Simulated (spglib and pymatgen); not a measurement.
Space group P2/c (No. 13); a = 5.0790 Å, b = 5.4145 Å, c = 5.2677 Å, α = 90.00°, β = 96.27°, γ = 90.00°

| atom | site | symmetry | x | y | z |
|---|---|---|---|---|---|
| Er | 2e | 2 | 0.0000 | 0.2335 | 0.7500 |
| Ta | 2f | 2 | 0.5000 | 0.3025 | 0.2500 |
| O | 4g | 1 | 0.7342 | 0.4370 | 0.0071 |
| O | 4g | 1 | 0.2490 | 0.0803 | 0.0955 |

Question: Expand the sites to the full conventional cell.

Answer: 12 atoms, in fractional coordinates:

```tsv
atom	x	y	z
Er	0.0000	0.2335	0.7500
Er	0.0000	0.7665	0.2500
Ta	0.5000	0.3025	0.2500
Ta	0.5000	0.6975	0.7500
O	0.2658	0.4370	0.4929
O	0.2658	0.5630	0.9929
O	0.7342	0.4370	0.0071
O	0.7342	0.5630	0.5071
O	0.2490	0.0803	0.0955
O	0.2490	0.9197	0.5955
O	0.7510	0.0803	0.4045
O	0.7510	0.9197	0.9045
```

Structure: Materials Project mp-3444, relaxed with DFT. (spglib and pymatgen; tolerance 0.01 Å.)
